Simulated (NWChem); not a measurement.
Species: C₂H₄F₂Si; SMILES [SiH](F)(F)C=C

```xyz
9

Si    -0.0367     0.4878    -0.3830
F      1.5132     0.4846     0.0466
F     -0.7968     1.5351     0.5716
C     -0.7001    -1.2196    -0.1348
C      0.0802    -2.2146     0.3091
H     -0.1432     0.9971    -1.7675
H     -1.7461    -1.4329    -0.3602
H      1.1289    -2.0531     0.5487
H     -0.2916    -3.2276     0.4544
```
Atoms are numbered in this order, from 1.

Program: NWChem. Pople sets run with spherical d functions. The geometry was optimised at B3LYP/6-31G* (spherical d). Level: B3LYP/6-31G* with SMD (1 M gas to 1 M solution), gas-phase geometry. Reactions with the solvent are ignored.

For solvent water:

```
Item                                         Result
-------------------------------------------  ------
solvation free energy (kcal/mol)                1.0
cavity-dispersion-structure term (kcal/mol)     4.4
dipole in solution (D)                         2.61
```

Q: What are these values for solvent toluene?

A: solvation free energy (kcal/mol): -1.7
cavity-dispersion-structure term (kcal/mol): 0.2
dipole in solution (D): 2.39
